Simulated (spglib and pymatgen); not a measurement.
Simulated powder pattern, Fe Kα, λ = 1.93735 Å (kinematic, ideal powder, no thermal factors, no anomalous dispersion; the 14 strongest lines at most, above 1 %, up to 2θ = 90°):

| 2θ (°) | I/Imax (%) |
|---|---|
| 7.68 | 23 |
| 15.40 | 25 |
| 36.83 | 33 |
| 40.32 | 100 |
| 42.47 | 97 |
| 48.94 | 28 |
| 51.77 | 32 |
| 58.35 | 53 |
| 71.02 | 12 |
| 72.13 | 11 |
| 74.79 | 38 |
| 79.53 | 13 |
| 85.12 | 11 |
| 87.16 | 17 |

Question: Pick the candidate that matches the pattern.
(A) Sr2FeClO3, P4/nmm, origin choice 1 (No. 129), a = b = 3.9745 Å, c = 14.4614 Å, α = β = γ = 90.00°
(B) SrPr(FeO3)2, Pmn2₁ (No. 31), a = 7.8447 Å, b = 5.5492 Å, c = 5.5841 Å, α = β = γ = 90.00°
(C) Sr2NbFeO6, Fm-3m (No. 225), a = b = c = 8.0470 Å, α = β = γ = 90.00°
(D) SrVClO3, Pnma (No. 62), a = 10.2458 Å, b = 5.3343 Å, c = 7.0857 Å, α = β = γ = 90.00°

Answer: A, Sr2FeClO3, P4/nmm, origin choice 1 (No. 129), a = b = 3.9745 Å, c = 14.4614 Å, α = β = γ = 90.00°

Other candidates: Sr2NbFeO6, DFT-relaxed, Materials Project mp-1218741; SrVClO3, DFT-relaxed, Materials Project mp-558871; SrPr(FeO3)2, DFT-relaxed, Materials Project mp-1218069.

Coordinates from mp-630641 of the Materials Project (computed, not measured). (spglib and pymatgen; tolerance 0.01 Å.)
